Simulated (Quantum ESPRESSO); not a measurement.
```xyz
7
Lattice="-2.6958 2.6958 8.6552 2.6958 -2.6958 8.6552 2.6958 2.6958 -8.6552" Properties=species:S:1:pos:R:3 pbc="T T T"
Cs     0.0000     0.0000     6.1708
Cs     0.0000     0.0000    11.1396
Ca     0.0000     0.0000     0.0000
Cl     0.0000     0.0000     2.7290
Cl     0.0000     0.0000    14.5814
Cl     0.0000     2.6958     0.0000
Cl     2.6958     0.0000     0.0000
```
Geometry: a computed entry of the Materials Project; it was not checked against measured cells. It is Cs2CaCl4 in I4/mmm; whether this form has been observed was not checked. Stability against distortions was not tested.

A lattice sum over point charges, one formal value an element (Cs +1, Ca +2, Cl -1), with no Sternheimer factor, costs far less than a self-consistent run. Taken along the main axis of each site's self-consistent tensor, it gives:

```
site              V along that axis, point charges (a.u.)
----------------  ---------------------------------------
Cs (atoms 1, 2)                                    -0.002
Ca (atom 3)                                        -0.001
Cl1 (atoms 4, 5)                                    0.022
Cl2 (atoms 6, 7)                                    0.039
```

Task: How do the values of a PBE PAW density (pw.x of a modified build of Quantum ESPRESSO, JTH datasets) with the all-electron reconstruction of Petrilli and co-workers compare?

Result: 
| site | Vzz, PAW (a.u.) | PAW over point charges |
|---|---|---|
| Cs | -0.195 | – |
| Ca | -0.070 | – |
| Cl1 | 0.189 | 8.7 |
| Cl2 | 0.358 | 9.1 |
  Cores are frozen. Against all-electron runs on small test molecules, this scheme's |Vzz| missed by −3 to −9 % on Cl. Cs, Ca had no test against all-electron runs. Spin–orbit coupling is left out, a limit on Cs.
